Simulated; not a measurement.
**Rb3LuO3 (C2/m): the host for defect calculations**

Aim: the runs on the perfect crystal Rb3LuO3 (C2/m) that a defect calculation needs first.

Main program and level: unnamed code; plane-wave PAW DFT, PBEsol; relaxation of the host's cell and atoms; PAW set soft_1, in the first sound run; inputs show where later runs differ.

## Step 1: The structure

Symmetry: C2/m, No. 12, monoclinic system. Conventional cell: a = 7.609 Å, b = 12.089 Å, c = 7.113 Å, α = 90.00°, β = 99.91°, γ = 90.00°. Nearest to Rb lie 4 O at 2.80 to 3.15 Å. Nearest to Rb lie 4 O at 2.89 to 3.10 Å. Nearest to Rb lie 5 O at 2.66 to 3.11 Å and 1 Rb at 3.14 Å. Nearest to Lu lie 4 O at 2.04 to 2.13 Å. Nearest to O lie 1 Lu at 2.04 Å and 6 Rb at 2.80 to 3.15 Å. Nearest to O lie 2 Lu at 2.10 to 2.13 Å and 1 Rb at 2.66 Å. Farther neighbours and most contacts between anions are not listed.

## Step 2: Host cell relaxation

Lattice and positions are set free, within the symmetry that the program keeps.

Contents of cell/input.yaml:

```yaml
crystal:
  lattice:
    - [3.8047272, -6.0443968, 0.0]
    - [3.8047272, 6.0443968, 0.0]
    - [-1.2246166, 0.0, 7.0069866]
  atoms:
    - { symbol: Rb, position: [0.20252712, 0.79747288, 0.5] }
    - { symbol: Rb, position: [0.26094532, 0.73905468, 0.0] }
    - { symbol: Rb, position: [0.63620208, 0.63620208, 0.35719392] }
    - { symbol: Rb, position: [0.36379792, 0.36379792, 0.64280608] }
    - { symbol: Rb, position: [0.73905468, 0.26094532, 0.0] }
    - { symbol: Rb, position: [0.79747288, 0.20252712, 0.5] }
    - { symbol: Lu, position: [0.82547024, 0.82547024, 0.85172369] }
    - { symbol: Lu, position: [0.17452976, 0.17452976, 0.14827631] }
    - { symbol: O, position: [0.55938833, 0.83584521, 0.73218147] }
    - { symbol: O, position: [0.89895727, 0.89895727, 0.15383416] }
    - { symbol: O, position: [0.16415479, 0.44061167, 0.26781853] }
    - { symbol: O, position: [0.83584521, 0.55938833, 0.73218147] }
    - { symbol: O, position: [0.10104273, 0.10104273, 0.84616584] }
    - { symbol: O, position: [0.44061167, 0.16415479, 0.26781853] }
basis:
  ecutwfc: 420
  xc_grid: 2
hamiltonian:
  xc: pbesol
  pseudopotentials: { kind: paw, paw: { folder: soft_1 }, xc_functional: pbe }
kpoints:
  mp_grid: { grid: [5, 5, 4] }
scf:
  occupations: { method: fixed }
  max_iter: 100
relax:
  f_tol: 0.005
  max_steps: 60
  cell: {}
output:
  forces: true
  stress: true
checkpoint:
  write: "../cell.run"
  compress: false
  write_wavefunctions: false
  write_every: 100000
```

The run is started by

```sh
> dft run input.yaml --threads 4 --pin off --max-ram 15073MiB --backend cpu --events-out ev --progress --plain --runs-dir out
```

Numbers of over 12 decimals in the logs are rounded to 6 here.

What it wrote:

```text
[... repeated set-up lines and file paths are left out, and long positions are rounded to six places ...]
Engine: dft, aarch64-unknown-linux-gnu
Pseudopotentials: kind: paw
Pseudopotential: Rb, paw, valence charge 9, recommended cutoff 420 eV (normal), soft_1/Rb.paw
Pseudopotential: Lu, paw, valence charge 25, recommended cutoff 420 eV (normal), soft_1/Lu.paw
Pseudopotential: O, paw, valence charge 6, recommended cutoff 420 eV (normal), soft_1/O.paw
Functional definition: PBEsol
  exchange = pbesol_x
  correlation = pbesol_c
Crystal: 14 atoms, lattice volume = 322.283 Å³
Basis set: ecut = 420 eV, 6281 PW (Γ), exchange–correlation on 96×96×96 points (8 copies of the dense FFT grid, shifted against one another)
Bands: 84, of which v1, the nominal top of the filled ones, is band 70 counted from 1 (69 counted from 0)
Symmetry: 4 space group operations
Space group: C2/m (ITA 12), of the structure as read, at distance tolerance 6.9e-5 Å
k-points: 33 of 100
Non-local potential: Rb, projectors of the file, l = 0: 3, l = 1: 2, l = 2: 2
Non-local potential: Lu, projectors of the file, l = 0: 3, l = 1: 2, l = 2: 2, l = 3: 3
Non-local potential: O, projectors of the file, l = 0: 2, l = 1: 2, l = 2: 1
PAW form: soft (Blöchl's): semilocal exchange-correlation on the pseudo side does not see the compensation charge
PAW frozen core: Rb, regenerated for the run's functional, and the local potential with it (the file was generated under x = pbe(κ = 0.804, μ = 0.219515), c = pbe(β = 0.066725))
PAW frozen core: Lu, regenerated for the run's functional, and the local potential with it (the file was generated under x = pbe(κ = 0.804, μ = 0.219515), c = pbe(β = 0.066725))
PAW frozen core: O, regenerated for the run's functional, and the local potential with it (the file was generated under x = pbe(κ = 0.804, μ = 0.219515), c = pbe(β = 0.066725))
PAW one-centre angular grid: Rb, 110 points (default); XC on 64 Gauss nodes
PAW one-centre angular grid: Lu, 590 points (default); XC on 64 Gauss nodes
PAW one-centre angular grid: O, 110 points (default); XC on 64 Gauss nodes
Initial density: superposition of atomic densities (chi_scale 0.1, normalization cell, long waves kept (reshape's long-wave potential 0.06 eV rms))
Initial wavefunctions: pseudopotential atomic-orbital guess
Functional: x = pbesol(κ = 0.804, μ = 0.123457), c = pbesol(β = 0.046)
SCF iter   1: F=—  HF=-51909.736769 eV  |F-HF|=—  |Δ(HF+E_count)|=         —  Δρ=9.89e-2  dr2=2.99e1  ethr=3.10e-3  ⟨swp⟩=5.8  Hψ=9186  notcnv=0  defer=343
preconditioner: auto → Resta (q_TF=auto, 2.374 Å⁻¹)  ε∞=4.5  [insulator: Δε(μ)=1.147 eV  Ē_g=11.659 eV  n_scr=72 (ndim 8)  ℏωp=21.9 eV  f_vac=0.000  ε∞_Penn≈4.5]
SCF iter   2: F=—  HF=-51904.963306 eV  |F-HF|=—  |Δ(HF+E_count)|=    4.77e0  Δρ=4.46e-2  dr2=6.77e0  ethr=3.10e-3  ⟨swp⟩=4.3  Hψ=7985  notcnv=0  defer=363
SCF iter   3: F=—  HF=-51903.537054 eV  |F-HF|=—  |Δ(HF+E_count)|=    1.43e0  Δρ=1.58e-2  dr2=1.26e0  ethr=3.10e-3  ⟨swp⟩=3.2  Hψ=5205  notcnv=0  defer=362
SCF iter   4: F=—  HF=-51903.536702 eV  |F-HF|=—  |Δ(HF+E_count)|=   3.52e-4  Δρ=1.12e-2  dr2=2.82e-1  ethr=9.00e-4  ⟨swp⟩=3.5  Hψ=5626  notcnv=0  defer=389
SCF iter   5: F=—  HF=-51903.407958 eV  |F-HF|=—  |Δ(HF+E_count)|=   1.29e-1  Δρ=3.70e-3  dr2=6.36e-2  ethr=2.02e-4  ⟨swp⟩=3.1  Hψ=5356  notcnv=0  defer=396
SCF iter   6: F=—  HF=-51903.438590 eV  |F-HF|=—  |Δ(HF+E_count)|=   3.06e-2  Δρ=1.98e-3  dr2=1.85e-2  ethr=4.54e-5  ⟨swp⟩=3.7  Hψ=4989  notcnv=0  defer=396
SCF iter   7: F=—  HF=-51903.440478 eV  |F-HF|=—  |Δ(HF+E_count)|=   1.89e-3  Δρ=1.11e-3  dr2=4.93e-3  ethr=1.32e-5  ⟨swp⟩=3.2  Hψ=4505  notcnv=0  defer=396
SCF iter   8: F=—  HF=-51903.440679 eV  |F-HF|=—  |Δ(HF+E_count)|=   2.01e-4  Δρ=4.28e-4  dr2=7.98e-4  ethr=3.52e-6  ⟨swp⟩=2.2  Hψ=4179  notcnv=0  defer=396
SCF iter   9: F=—  HF=-51903.441602 eV  |F-HF|=—  |Δ(HF+E_count)|=   9.23e-4  Δρ=1.97e-4  dr2=1.78e-4  ethr=5.70e-7  ⟨swp⟩=3.1  Hψ=5293  notcnv=0  defer=396
SCF iter  10: F=—  HF=-51903.441605 eV  |F-HF|=—  |Δ(HF+E_count)|=   2.78e-6  Δρ=4.07e-5  dr2=9.57e-6  ethr=1.27e-7  ⟨swp⟩=2.0  Hψ=3700  notcnv=0  defer=396
SCF iter  11: F=—  HF=-51903.442176 eV  |F-HF|=—  |Δ(HF+E_count)|=   5.71e-4  Δρ=1.00e-5  dr2=5.79e-7  ethr=6.84e-9  ⟨swp⟩=2.0  Hψ=4657  notcnv=0  defer=332
SCF iter  12: F=—  HF=-51903.442176 eV  |F-HF|=—  |Δ(HF+E_count)|=   6.86e-7  Δρ=4.99e-6  dr2=1.11e-7  ethr=7.14e-11  ⟨swp⟩=6.0  Hψ=13216  notcnv=0
SCF iter  13: F=-51903.442176 eV  HF=-51903.442176 eV  |F-HF|=2.25e-8  |Δ(HF+E_count)|=   9.35e-8  Δρ=1.84e-6  dr2=1.51e-8  ethr=7.14e-11  ⟨swp⟩=5.0  Hψ=10925  notcnv=0
SCF 1 converged in 13 iterations: F = -51903.442176 eV  dr2 = 1.51e-8
  greatest PAW one-centre occupation: 0.998 electrons in one spin orbital (limit 2), on the Lu atom at site 7 (counted from 0), in its partial waves of l = 0
relax step   1: F+E_penalty+E_count = -51903.44217644 eV  Δ(F+E_penalty+E_count) = +0.000e0 eV  max|allowed force component| = 1.524e-1 eV/Å  Δτ_max = 0.0000 Å  P = -0.192 GPa  Ω = 322.283 Å³  (13 SCF iters, dr2 threshold 1.00e-7 eV, accepted)
[... the SCF cycles and remarks between the steps are left out from here to the last step ...]
relax step   2: F+E_penalty+E_count = -51903.45807150 eV  Δ(F+E_penalty+E_count) = -1.590e-2 eV  max|allowed force component| = 9.320e-2 eV/Å  Δτ_max = 0.0311 Å  P = +0.345 GPa  Ω = 314.697 Å³  energy of the carried Pulay correction = +7.892e-3 eV  (8 SCF iters, dr2 threshold 1.40e-6 eV, accepted)
relax step   3: F+E_penalty+E_count = -51903.46273466 eV  Δ(F+E_penalty+E_count) = -4.663e-3 eV  max|allowed force component| = 1.512e-2 eV/Å  Δτ_max = 0.0152 Å  P = +0.027 GPa  Ω = 318.327 Å³  energy of the carried Pulay correction = +4.093e-3 eV  (8 SCF iters, dr2 threshold 5.43e-7 eV, accepted)
relax step   4: F+E_penalty+E_count = -51903.46246039 eV  Δ(F+E_penalty+E_count) = +2.743e-4 eV  max|allowed force component| = 2.036e-2 eV/Å  Δτ_max = 0.0080 Å  P = +0.003 GPa  Ω = 318.679 Å³  energy of the carried Pulay correction = +3.726e-3 eV  (8 SCF iters, dr2 threshold 1.43e-8 eV, accepted)
relax step   5: F+E_penalty+E_count = -51903.46263841 eV  Δ(F+E_penalty+E_count) = -1.780e-4 eV  max|allowed force component| = 1.468e-2 eV/Å  Δτ_max = 0.0036 Å  P = +0.000 GPa  Ω = 318.639 Å³  energy of the carried Pulay correction = +3.768e-3 eV  (7 SCF iters, dr2 threshold 2.59e-8 eV, accepted)
relax step   6: F+E_penalty+E_count = -51903.46265677 eV  Δ(F+E_penalty+E_count) = -1.836e-5 eV  max|allowed force component| = 1.169e-3 eV/Å  Δτ_max = 0.0016 Å  P = +0.000 GPa  Ω = 318.640 Å³  energy of the carried Pulay correction = +3.767e-3 eV  (7 SCF iters, dr2 threshold 1.35e-8 eV, accepted)
Initial wavefunctions: pseudopotential atomic-orbital guess (no wavefunctions were taken with the density)
iter 1 solved again at ethr=7.76e-8 eV; its pass at ethr=3.10e-3 eV (dr2=1.09e-4 eV) is discarded
SCF iter   1: F=—  HF=-51903.458621 eV  |F-HF|=—  |Δ(HF+E_count)|=         —  Δρ=5.37e-5  dr2=1.29e-6  ethr=7.76e-8  ⟨swp⟩=4.6  Hψ=19266  notcnv=0  defer=396
SCF iter   2: F=—  HF=-51903.459182 eV  |F-HF|=—  |Δ(HF+E_count)|=   5.61e-4  Δρ=2.66e-5  dr2=5.59e-7  ethr=9.24e-10  ⟨swp⟩=2.3  Hψ=4836  notcnv=0  defer=367
SCF iter   3: F=—  HF=-51903.459183 eV  |F-HF|=—  |Δ(HF+E_count)|=   5.44e-7  Δρ=1.34e-5  dr2=8.93e-8  ethr=4.00e-10  ⟨swp⟩=2.0  Hψ=4319  notcnv=0  defer=367
SCF iter   4: F=—  HF=-51903.459183 eV  |F-HF|=—  |Δ(HF+E_count)|=   1.66e-7  Δρ=1.86e-6  dr2=6.28e-9  ethr=6.38e-11  ⟨swp⟩=2.0  Hψ=4556  notcnv=0  defer=367
SCF iter   5: F=—  HF=-51903.459183 eV  |F-HF|=—  |Δ(HF+E_count)|=   6.62e-9  Δρ=6.90e-7  dr2=6.24e-10  ethr=4.49e-12  ⟨swp⟩=2.8  Hψ=4999  notcnv=0  defer=367
SCF iter   6: F=—  HF=-51903.459183 eV  |F-HF|=—  |Δ(HF+E_count)|=  8.15e-10  Δρ=2.60e-7  dr2=1.53e-10  ethr=1.00e-12  ⟨swp⟩=6.0  Hψ=13072  notcnv=0
SCF iter   7: F=-51903.459183 eV  HF=-51903.459183 eV  |F-HF|=2.91e-11  |Δ(HF+E_count)|=  1.46e-11  Δρ=1.58e-7  dr2=5.63e-11  ethr=1.00e-12  ⟨swp⟩=5.1  Hψ=10972  notcnv=0
SCF 7 converged in 7 iterations: F = -51903.459183 eV  dr2 = 5.63e-11
relax step   7: F+E_penalty+E_count = -51903.45918291 eV  Δ(F+E_penalty+E_count) = +3.474e-3 eV  max|allowed force component| = 1.078e-3 eV/Å  Δτ_max = 0.0000 Å  P = -0.019 GPa  Ω = 318.640 Å³  stress off target by 3.22e-2 GPa  SCF on the basis re-selected at this cell (its energy is not comparable with the rows above)  (7 SCF iters)
basis re-selected at this cell: Δ(F+E_penalty+E_count) = +3.474e-3 eV, ΔP = -0.019 GPa vs the last step (what re-selecting the basis moved, of the pressure what is left beyond the Pulay correction that the steps carried, after the strain that the cell walked [...]
SCF converged after 7 iterations
Free energy (F): -51903.459183 eV
Harris-Foulkes:  -51903.459183 eV  (|F-HF|=2.91e-11)
Internal energy: -51903.459183 eV  (E = F + TS)
E sigma→0 (E₀):  -51903.459183 eV
Fermi energy:    5.920574 eV
--- Per-component energies (eV) ---
  E_band       = -582.849160
  E_kinetic    = 2945.655765
  E_local      = -24758.935132  (includes V_loc(G=0)·N_el)
  E_nonlocal   = 2817.562410
  E_hartree    = 10100.139174
  E_xc         = -1584.607564
  E_vxc        = -1834.767384  (∫ρ·V_xc dr)
  E_paw        = -30979.646642  (= ΣΔE_a)
  E_vpaw       = 47.352899  (= ΣTr[D̂ρ^β])
  E_aug_tail   = 0.004394  (compensation charges beyond the density's cutoff)
  E_ewald      = -10446.969113
  E_core_change = 3.337524  (= ΣΔE_core)
  E_smearing   = -0.000000  (= −TS)
  E_closure    = 0.000000  (closes the sum)
  Σ components = -51903.459183   (vs F -51903.459183, Δ=0.00e0)
--- Forces (eV/Å), atoms counted from 1 ---
  atom   1  Rb     0.00000000    -0.00015108    -0.00000000
  atom   2  Rb    -0.00000000     0.00013124     0.00000000
  atom   3  Rb     0.00017266     0.00000000     0.00013546
  atom   4  Rb    -0.00017266    -0.00000000    -0.00013546
  atom   5  Rb     0.00000000    -0.00013124    -0.00000000
  atom   6  Rb    -0.00000000     0.00015108     0.00000000
  atom   7  Lu     0.00021860    -0.00000000    -0.00107797
  atom   8  Lu    -0.00021860     0.00000000     0.00107797
  atom   9  O      0.00026434    -0.00024168    -0.00023417
  atom  10  O      0.00035051     0.00000000     0.00104274
  atom  11  O     -0.00026434    -0.00024168     0.00023417
  atom  12  O      0.00026434     0.00024168    -0.00023417
  atom  13  O     -0.00035051    -0.00000000    -0.00104274
  atom  14  O     -0.00026434     0.00024168     0.00023417
  max |Σ_I F_I| component: 0.00e0 eV/Å
--- Stress (GPa, compression-positive) ---
       -0.030781       0.000000       0.005692
        0.000000      -0.016343      -0.000000
        0.005692      -0.000000      -0.009769
  P = ⅓ Tr σ = -0.0190 GPa (-0.190 kbar)
--- Relaxed structure (6 steps of the walk, 6 accepted, 1 SCFs on fresh bases) ---
  F+E_penalty+E_count = -51903.45918291 eV   max|allowed force component| = 1.078e-3 eV/Å   (the final SCF, on the basis selected at the relaxed cell)
  cell:  # Å, volume = 318.6395 Å³
    - [3.768554, -6.040514, 0.00252943]
    - [3.768554, 6.040514, 0.00252943]
    - [-1.208315, 0, 6.997948]
  atoms:
    - { symbol: Rb, position: [0.204928, 0.795072, 0.500000] }
    - { symbol: Rb, position: [0.261232, 0.738768, 0.0] }
    - { symbol: Rb, position: [0.638177, 0.638177, 0.359759] }
    - { symbol: Rb, position: [0.361823, 0.361823, 0.640241] }
    - { symbol: Rb, position: [0.738768, 0.261232, 0.0] }
    - { symbol: Rb, position: [0.795072, 0.204928, 0.500000] }
    - { symbol: Lu, position: [0.824148, 0.824148, 0.852025] }
    - { symbol: Lu, position: [0.175852, 0.175852, 0.147975] }
    - { symbol: O, position: [0.556170, 0.833752, 0.731626] }
    - { symbol: O, position: [0.897395, 0.897395, 0.155087] }
    - { symbol: O, position: [0.166248, 0.443830, 0.268374] }
    - { symbol: O, position: [0.833752, 0.556170, 0.731626] }
    - { symbol: O, position: [0.102605, 0.102605, 0.844913] }
    - { symbol: O, position: [0.443830, 0.166248, 0.268374] }
```

It took 2.1 min on 4 threads of Arm Neoverse V1, shared host; peak memory 1.2 GiB.

Relaxation path:

```csv
step,energy less that of the first step (eV),largest force component (eV/Å),pressure (GPa),volume (Å³)
1,0.0000,0.1524,-0.19,322.28
2,-0.0159,0.0932,0.34,314.70
3,-0.0206,0.0151,0.03,318.33
4,-0.0203,0.0204,0.00,318.68
5,-0.0205,0.0147,0.00,318.64
6,-0.0205,0.0012,0.00,318.64
7*,-0.0170,0.0011,-0.02,318.64
```

Relaxation steps marked * repeat the geometry before them on a plane-wave basis chosen anew for their cell, so energy and pressure can jump there.

Forces are held to the 4 operations that the run works with; a distortion that breaks them can't arise in this run.

```
     cell as run  before   after  change
           a (Å)   7.142   7.120  -0.3 %
           b (Å)   7.142   7.120  -0.3 %
           c (Å)   7.113   7.101  -0.2 %
           α (°)   95.26   95.15  -0.1 %
           β (°)   95.26   95.15  -0.1 %
           γ (°)  115.62  116.08  +0.4 %
volume (Å³/atom)   23.02   22.76  -1.1 %
```

The atoms that moved most (Å, as changes of fractional coordinates times the final cell):

| atom | dx | dy | dz | length |
| --- | --- | --- | --- | --- |
| Rb1 | 0.000 | -0.029 | 0.000 | 0.029 |
| Rb6 | 0.000 | 0.029 | 0.000 | 0.029 |
| Rb4 | -0.012 | 0.000 | -0.018 | 0.021 |
| Rb3 | 0.012 | 0.000 | 0.018 | 0.021 |
| O14 | 0.019 | -0.007 | 0.004 | 0.021 |
| O11 | 0.019 | 0.007 | 0.004 | 0.021 |
| O9 | -0.019 | 0.007 | -0.004 | 0.021 |
| O12 | -0.019 | -0.007 | -0.004 | 0.021 |

Numbers from this step:

```
pressure : -0.01896 GPa
```

The relaxation ends with a largest force component of 0.0011 eV/Å and a pressure of -0.02 GPa.

(Part 1 of 4 ends here.)

[Logs are printed without paths, hosts, clocks, repeated set-up lines and the standing remarks that a program may print on its own settings, such as how far it seeks lower states.]

[Hosts, paths, dates, database ids (printed as entryN), source tags and the programs' standing remarks are cut or masked in the printed files.]

[Runs of the host that timed out are not shown.]

[For some hosts the program warned that the k-mesh of the response run may be too coarse for force constants and the static dielectric constant; such warnings are not always shown.]
